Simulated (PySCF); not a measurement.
Gas-phase reaction: 2 Al(CH3)3 = 2 AlH3 + C6H6 + 6 H

Method: PySCF energies plus ideal-gas RRHO corrections (1 bar). † marks an energy on the PBE0/def2-TZVP geometry and frequencies; other levels use their own. CCSD(T) freezes the core. 6-31G* has spherical d functions here. Open shells (unrestricted): H (multiplicity 2); the rest are closed-shell singlets. Methyl groups turn as free rotors in Al(CH3)3. AlH3: computed as isolated molecules; such fragments, hydroxides, amides, oligomers or adducts are transient or little studied in the gas. CCSD(T) isn't extrapolated to the basis-set limit. The harmonic model lacks anharmonicity and excited electronic states, which grow with temperature; levels with a mode under 35 cm⁻¹ are left out.

```tsv
level	ΔE electronic, kJ	ΔH°(298 K), kJ	ΔS°(298 K), J/K	ΔG°(2000 K), kJ
CCSD(T)/def2-SVP†	1803	1639	675	169
HF/6-31G*	1534	1357	679	-129
PBE/def2-TZVP†	1866	1702	675	232
LDA/def2-TZVP†	2048	1884	675	414
ωB97M-V/def2-TZVP†	1929	1765	675	295
ωB97X-V/def2-TZVP†	1922	1757	675	288
```
ΔH° is lowest at HF/6-31G* and highest at LDA/def2-TZVP†. No reference value is set beside these.
